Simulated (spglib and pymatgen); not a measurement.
## NdB₂Rh₂C in I4/mmm

Space group I4/mmm (No. 139); a = b = 3.849 Å, c = 10.267 Å, α = β = γ = 90.00°

| atom | site | symmetry | x | y | z |
|---|---|---|---|---|---|
| Nd | 2a | 4/mmm | 0.0000 | 0.0000 | 0.0000 |
| B | 4e | 4mm | 0.0000 | 0.0000 | 0.3538 |
| Rh | 4d | -4m2 | 0.0000 | 0.5000 | 0.2500 |
| C | 2b | 4/mmm | 0.0000 | 0.0000 | 0.5000 |

**Question.** Generate every atomic position in the conventional cell.

**Answer.** 12 atoms, in fractional coordinates:

```tsv
atom	x	y	z
Nd	0.0000	0.0000	0.0000
Nd	0.5000	0.5000	0.5000
B	0.0000	0.0000	0.3538
B	0.0000	0.0000	0.6462
B	0.5000	0.5000	0.1462
B	0.5000	0.5000	0.8538
Rh	0.0000	0.5000	0.2500
Rh	0.0000	0.5000	0.7500
Rh	0.5000	0.0000	0.2500
Rh	0.5000	0.0000	0.7500
C	0.0000	0.0000	0.5000
C	0.5000	0.5000	0.0000
```

The structure is the DFT-relaxed one (GGA, GGA+U or r2SCAN) of Materials Project entry mp-569294. (spglib and pymatgen; tolerance 0.01 Å.)
